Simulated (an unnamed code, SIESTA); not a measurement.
One structure in several programs: BaCuTeF (P1, 8 atoms in the cell)

Self-consistent single point.

```
BaCuTeF
1.0
    4.44881     0.00000     0.00000
    0.00000     4.44881     0.00000
    0.00000     0.00000     9.52665
Ba Cu Te F
2 2 2 2
Cartesian
 -0.00673   2.18198   6.25995
  2.21274  -0.00424   3.33999
 -0.03401   0.00098  -0.01767
  2.17515   2.24478  -0.00540
  2.22648   0.03914   7.94385
  0.10588   2.28721   1.51261
  2.18408   2.18974   4.76925
  0.03403  -0.04197   4.77737
```

Shared settings, as the unnamed code writes them: kpoints.mp_grid.grid = 3 3 2; magnetization.spin_orbit = true; scf.occupations.method = fixed. Potentials and cutoffs stand in the table.

```
code                                                                                                                                                               model  pressure (GPa)  largest force (eV/Å)  gap on the mesh (eV)       cutoff
------  ----------------------------------------------------------------------------------------------------------------------------------------------------------------  --------------  --------------------  --------------------  -----------
unnamed                                                                                                         PBEsol with spin-orbit coupling, PAW files made with PBE           -3.12                 0.445                 0.871       420 eV
SIESTA  GGA PBEsol with spin-orbit coupling, numerical atomic orbitals DZP, PseudoDojo PBEsol fully relativistic norm-conserving potentials (rewritten from UPF to PSML)               –                 0.732                 1.402  grid 300 Ry
```

Size of the force on each atom (eV/Å): Sizes of forces hide their directions.

```
code      Ba1    Ba2    Cu3    Cu4    Te5    Te6     F7     F8
------  -----  -----  -----  -----  -----  -----  -----  -----
unnamed  0.137  0.250  0.081  0.307  0.323  0.445  0.138  0.139
SIESTA  0.453  0.683  0.150  0.458  0.269  0.732  0.193  0.192
```

A dash marks a value that a program does not give, or that is left out as unsure.

Gaps are read on the mesh.

The spread over the programs that give each value: largest force within 0.287 eV/Å; gap on the mesh within 0.531 eV.

SIESTA uses small atom-centred bases, whose incompleteness enters pressures, forces and empty levels differently from a plane-wave cutoff.

The starting cell comes from a database of computed structures (which also holds hypothetical and non-ambient phases and stackings), without a prior relaxation at this level. Its atoms were displaced at random from the sites of space group no. 129.

Keys are those of the unnamed code.
